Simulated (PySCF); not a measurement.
Gas-phase reaction: Si2O(OH)6 = 2 SiO(OH)2 + H2O

Computed with PySCF (xtb for GFN2) and rigid-rotor harmonic-oscillator thermochemistry at 1 bar. † marks an energy on the PBE0/def2-TZVP geometry and frequencies; other levels use their own. 6-31G* has spherical d functions here. All species are closed-shell singlets. B3LYP is the form with VWN-RPA correlation. No R ln 2 is added for the mirror-image form of Si2O(OH)6. Si2O(OH)6, SiO(OH)2: computed as isolated molecules; such fragments, hydroxides, amides, oligomers or adducts are transient or little studied in the gas. The harmonic model lacks anharmonicity and excited electronic states, which grow with temperature; levels with a mode under 35 cm⁻¹ are left out. Internal rotation in Si2O(OH)6, SiO(OH)2 is treated as a harmonic vibration of one conformer, which makes the entropy rough.

ΔH° and ΔS° at 298 K: B3LYP/6-31G* 596 kJ, 333 J/K; GFN2-xTB 341 kJ, 310 J/K; HF/def2-TZVP† 649 kJ, 320 J/K; PBE/def2-SVP 584 kJ, 336 J/K; PBE0/def2-TZVP 599 kJ, 320 J/K.

Task: With the heat capacities included, give log10 K (1 bar) at 500, 1600, 1800, 2000, 2500 K from B3LYP/6-31G*, GFN2-xTB, HF/def2-TZVP†, PBE/def2-SVP, PBE0/def2-TZVP.

Result: 
| T (K) | B3LYP/6-31G* | GFN2-xTB | HF/def2-TZVP† | PBE/def2-SVP | PBE0/def2-TZVP |
|---|---|---|---|---|---|
| 500 | -44.9 | -19.5 | -51.2 | -43.5 | -46.0 |
| 1600 | -3.2 | 3.7 | -5.7 | -2.6 | -4.0 |
| 1800 | -1.2 | 4.8 | -3.5 | -0.7 | -2.0 |
| 2000 | 0.4 | 5.6 | -1.7 | 0.9 | -0.4 |
| 2500 | 3.2 | 7.1 | 1.3 | 3.6 | 2.4 |
